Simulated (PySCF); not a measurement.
Gas-phase reaction: 2 WO2F2 → WOF4 + WO3

Method: PySCF energies plus ideal-gas RRHO corrections (1 bar). † marks an energy on the PBE0/def2-TZVP geometry and frequencies. MP2 and CCSD(T) freeze the core. All species are closed-shell singlets. W: scalar-relativistic def2 core potential, no spin-orbit coupling. WO2F2: computed as isolated molecules; such fragments, hydroxides, amides, oligomers or adducts are transient or little studied in the gas. MP2 isn't extrapolated to the basis-set limit; its ΔH°(298 K) is 255.9 kJ in def2-SVP and 265.8 kJ in def2-TZVPP. CCSD(T) isn't extrapolated to the basis-set limit; its ΔH°(298 K) is 254.3 kJ in def2-SVP and 265.6 kJ in def2-TZVPP. The harmonic model lacks anharmonicity and excited electronic states, which grow with temperature; levels with a mode under 35 cm⁻¹ are left out. Soft modes under 120 cm⁻¹ make the harmonic entropy rough for WOF4. Warning, large T1 diagnostic: WO2F2, WO3, WOF4 (CCSD(T)/def2-SVP†).

```csv
level,"ΔE electronic, kJ","ΔH°(298 K), kJ","ΔS°(298 K), J/K","ΔG°(600 K), kJ"
CCSD(T)/def2-SVP†,255,254,-12,262
M06-2X/def2-TZVP†,273,272,-12,280
MP2/def2-SVP†,257,256,-12,263
MP2/def2-TZVPP†,266,266,-12,273
PBE/def2-TZVP†,246,246,-12,253
PBE0/def2-QZVP†,264,264,-12,271
```
ΔH° is lowest at PBE/def2-TZVP† and highest at M06-2X/def2-TZVP†. No reference value is set beside these.
